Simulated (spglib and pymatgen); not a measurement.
Simulated powder pattern, Cu Kα, λ = 1.54184 Å (kinematic, ideal powder, no thermal factors, no anomalous dispersion; the 14 strongest lines at most, above 1 %, up to 2θ = 90°):

```tsv
2θ (°)	I/Imax (%)
15.14	23
21.41	37
28.40	79
30.55	22
30.71	100
34.09	75
34.22	33
34.36	45
43.61	23
49.21	20
49.32	23
52.92	22
56.60	47
59.23	20
```

Problem. Which structure gives this pattern?
A) Ca2MgAs2H4O10, P2₁/c (No. 14), a = 5.7988 Å, b = 12.9088 Å, c = 5.6318 Å, α = γ = 90.00°, β = 107.69°
B) CaCuAsHO5, P2₁2₁2₁ (No. 19), a = 5.8876 Å, b = 7.4327 Å, c = 9.4926 Å, α = β = γ = 90.00°
C) Ca2CuAs2H4O10, P2₁/c (No. 14), a = 6.0201 Å, b = 12.8552 Å, c = 5.8812 Å, α = γ = 90.00°, β = 111.19°
D) CaCoAsHO5, P2₁2₁2₁ (No. 19), a = 6.0042 Å, b = 7.5898 Å, c = 9.0843 Å, α = β = γ = 90.00°

Solution. B, CaCuAsHO5, P2₁2₁2₁ (No. 19), a = 5.8876 Å, b = 7.4327 Å, c = 9.4926 Å, α = β = γ = 90.00°

Other candidates: CaCoAsHO5, DFT-relaxed, Materials Project mp-23815; Ca2MgAs2H4O10, DFT-relaxed, Materials Project mp-1214276; Ca2CuAs2H4O10, DFT-relaxed, Materials Project mp-1202137.

Coordinates from mp-510729 of the Materials Project (computed, not measured). Analysis: spglib and pymatgen, 0.01 Å.
